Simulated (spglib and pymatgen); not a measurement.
```yaml
crystal:
  lattice:
    - [5.48859, 0.00000, 0.00000]
    - [0.00000, 5.83676, 0.00000]
    - [-5.41688, 0.00000, 7.83828]
  atoms:
    - { symbol: Li, position: [0.00000, 0.00000, 0.00000] }
    - { symbol: Li, position: [0.00000, 0.50000, 0.50000] }
    - { symbol: Pr, position: [0.76852, 0.07026, 0.25176] }
    - { symbol: Pr, position: [0.23148, 0.92974, 0.74824] }
    - { symbol: Pr, position: [0.23148, 0.57026, 0.24824] }
    - { symbol: Pr, position: [0.76852, 0.42974, 0.75176] }
    - { symbol: Ir, position: [0.50000, 0.50000, 0.00000] }
    - { symbol: Ir, position: [0.50000, 0.00000, 0.50000] }
    - { symbol: O, position: [0.26713, 0.28706, 0.44942] }
    - { symbol: O, position: [0.73287, 0.71294, 0.55058] }
    - { symbol: O, position: [0.73287, 0.78706, 0.05058] }
    - { symbol: O, position: [0.26713, 0.21294, 0.94942] }
    - { symbol: O, position: [0.65234, 0.02665, 0.74565] }
    - { symbol: O, position: [0.34766, 0.97335, 0.25435] }
    - { symbol: O, position: [0.34766, 0.52665, 0.75435] }
    - { symbol: O, position: [0.65234, 0.47335, 0.24565] }
    - { symbol: O, position: [0.84357, 0.31076, 0.04661] }
    - { symbol: O, position: [0.15643, 0.68924, 0.95339] }
    - { symbol: O, position: [0.15643, 0.81076, 0.45339] }
    - { symbol: O, position: [0.84357, 0.18924, 0.54661] }
```

Question: Find the space group, the conventional cell and the occupied Wyckoff positions.

Answer: Monoclinic, point group 2/m, Pearson symbol mP20; the primitive cell holds 20 atoms. Sites, in one of the equivalent choices of origin:

Space group P2₁/c (No. 14); a = 5.4886 Å, b = 5.8368 Å, c = 9.5279 Å, α = γ = 90.00°, β = 124.65°

| atom | site | symmetry | x | y | z |
|---|---|---|---|---|---|
| Li | 2a | -1 | 0.0000 | 0.0000 | 0.0000 |
| Pr | 4e | 1 | 0.2315 | 0.5703 | 0.2482 |
| Ir | 2d | -1 | 0.5000 | 0.0000 | 0.5000 |
| O | 4e | 1 | 0.2671 | 0.2871 | 0.4494 |
| O | 4e | 1 | 0.6523 | 0.4733 | 0.2457 |
| O | 4e | 1 | 0.8436 | 0.3108 | 0.0466 |

Coordinates from mp-11906 of the Materials Project (computed, not measured). Analysis: spglib and pymatgen, 0.01 Å.
